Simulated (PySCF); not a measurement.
Gas-phase reaction: (CH3)3SiH + C4H8 (isobutene) ⇌ CH3SiH + 2 C3H7 (n-propyl)

Computed with PySCF and rigid-rotor harmonic-oscillator thermochemistry at 1 bar. † marks an energy on the PBE0/def2-TZVP geometry and frequencies; other levels use their own. MP2 freezes the core. 6-31G* has spherical d functions here. Open shells (unrestricted): C3H7 (n-propyl) (multiplicity 2); the rest are closed-shell singlets. B3LYP is the form with VWN-RPA correlation. No R ln 2 is added for the mirror-image form of C3H7 (n-propyl). CH3SiH: computed as isolated molecules; such fragments, hydroxides, amides, oligomers or adducts are transient or little studied in the gas. MP2 isn't extrapolated to the basis-set limit; its ΔH°(298 K) is 570.5 kJ in def2-SVP and 602.7 kJ in def2-TZVPP. The harmonic model lacks anharmonicity and excited electronic states, which grow with temperature; levels with a mode under 35 cm⁻¹ are left out. Internal rotation in (CH3)3SiH, C4H8 (isobutene), CH3SiH, C3H7 (n-propyl) is treated as a harmonic vibration of one conformer, which makes the entropy rough.

ΔH° and ΔS° at 298 K: B3LYP/6-31G* 527 kJ, 211 J/K; HF/6-31G* 421 kJ, 209 J/K; MP2/def2-SVP† 570 kJ, 216 J/K; PBE/def2-SVP 548 kJ, 215 J/K.

Q: With the heat capacities included, give log10 K (1 bar) at 800, 1200, 1600, 1800, 2500 K from B3LYP/6-31G*, HF/6-31G*, MP2/def2-SVP†, PBE/def2-SVP.

A: 
| T (K) | B3LYP/6-31G* | HF/6-31G* | MP2/def2-SVP† | PBE/def2-SVP |
|---|---|---|---|---|
| 800 | -23.4 | -16.6 | -26.0 | -24.6 |
| 1200 | -12.1 | -7.5 | -13.7 | -12.8 |
| 1600 | -6.4 | -3.1 | -7.6 | -7.0 |
| 1800 | -4.6 | -1.6 | -5.6 | -5.1 |
| 2500 | -0.5 | 1.7 | -1.1 | -0.8 |
